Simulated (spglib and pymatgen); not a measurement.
Al$_{2}$HgS$_{4}$: one structure

An unreduced description of a crystal follows.

```
Al2HgS4
1.0
   -0.88242    -5.50932    -4.70030
   -5.20510     8.63842     2.17546
    0.17121     6.87657    -2.43054
Al Hg S
4 2 8
Direct
  0.15527   0.17195   0.13660
  0.15527   0.17195   0.63660
  0.65527   0.17195   0.13660
  0.65527   0.67195   0.63660
  0.40527   0.79695   0.88660
  0.90527   0.54695   0.38660
  0.62495   0.40679   0.10628
  0.12495   0.37647   0.16692
  0.68559   0.93711   0.60628
  0.12495   0.93711   0.60628
  0.62495   0.40679   0.66692
  0.18559   0.40679   0.66692
  0.68559   0.93711   0.16692
  0.18559   0.96743   0.10628
```

### Question
Find the space group, the conventional cell and the occupied Wyckoff positions.

### Answer
Cubic, point group m-3m, Pearson symbol cF56, spinel structure; the primitive cell holds 14 atoms. Sites, in one of the equivalent choices of origin:

Space group Fd-3m, origin choice 1 (No. 227); a = b = c = 10.317 Å, α = β = γ = 90.00°

```json
[
 {"atom": "Al", "site": "16d", "symmetry": ".-3m", "x": "0.6250", "y": "0.6250", "z": "0.6250"},
 {"atom": "Hg", "site": "8a", "symmetry": "-43m", "x": "0.0000", "y": "0.0000", "z": "0.0000"},
 {"atom": "S", "site": "32e", "symmetry": ".3m", "x": "0.3902", "y": "0.3902", "z": "0.3902"}
]
```

The structure is the DFT-relaxed one (GGA, GGA+U or r2SCAN) of Materials Project entry mp-1104053. Worked out with spglib and pymatgen to 0.01 Å.
